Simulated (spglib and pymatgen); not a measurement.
BaCrP2O7: one structure

BaCrP$_{2}$O$_{7}$: triclinic, a = 5.4399 Å, b = 7.5567 Å, c = 7.6925 Å, α = 103.22°, β = 90.97°, γ = 94.47°.

Compute d for (-1 2 0) and (1 1 -1) and their interplanar angle.

d(-1 2 0) = 3.162 Å, d(1 1 -1) = 3.936 Å, angle between normals 91.6°; both lie in the zone [-2 -1 -3].

Give the spacings of the planes (001) and (2 -2 3) and the angle between them.

d(001) = 7.484 Å, d(2 -2 3) = 1.783 Å, angle between normals 51.2°; both lie in the zone [110].

Compute d for (3 -1 0) and (-1 2 2) and their interplanar angle.

d(3 -1 0) = 1.789 Å, d(-1 2 2) = 2.227 Å, angle between normals 120.6°; both lie in the zone [-2 -6 5].

Coordinates from mp-19110 of the Materials Project (computed, not measured). (spglib and pymatgen; tolerance 0.01 Å.)
